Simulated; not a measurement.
The compound is IrO2 (1T sheet).

The cell holds 3 atoms: 1 Ir and 2 O. Its edges and angles: a = 3.148 Å, b = 3.148 Å, c = 28.793 Å, α = 90.0°, β = 90.0°, γ = 120.0°. Vacuum lies along c.

```
Ir O
1.0
     0.00000    2.22592    2.22592
     2.22592   -2.22592    0.00000
    16.62358   16.62358  -16.62358
Ir O
1 2
Cartesian
  5.3395 5.3395 -5.3395
  7.3377 5.1118 -5.1118
  5.5672 5.5672 -3.3412
```

The structure was relaxed with PBE. The structure was generated from a model, not taken from a measurement. The runs that relaxed it are not among those shown. The program's search for lower electronic states was switched off, so nothing shows that the state found is the lowest. Spin-orbit coupling is left out unless a run names it. PAW set soft_2, made with PBE.

A constrained-RPA run (non-magnetic PBE; Ir d, bands v3 to c2, 6×6×1 mesh, medium accuracy) builds 5 functions on bands 6.3 eV wide, with 5.0 electrons in the window. The bare on-site interaction is 11.7 eV and the bare J 0.40 eV.

Question: What U and J survive the screening?

On the Ir d shell, U = 4.39 eV (37 % of the bare value), U′ = 3.78 eV, J = 0.28 eV.

The parent state is non-magnetic and the interaction static (zero frequency); U depends on the window and the orbitals, so it belongs to this model alone. Spin-orbit coupling, which is strong for atoms this heavy, is left out.

The run (SCF and constrained RPA, PBE, IrO2, 3 atoms, k-mesh 9×9×1, cutoff 420 eV, screening k-mesh 6×6×1) took 65 s on 8 threads of Arm Neoverse V1, shared host.

[Paths, hosts, dates, memory and timing lines, banners, echoed tables and standing remarks are left out of the program output.]

[Logs are printed without paths, hosts, clocks, repeated set-up lines and the standing remarks that a program may print on its own settings, such as how far it seeks lower states.]

[Runs of the session that timed out or met a known fault of the program may be left out.]

[Hosts, paths, dates, database ids (printed as entryN), source tags and the programs' standing remarks are cut or masked in the printed files.]
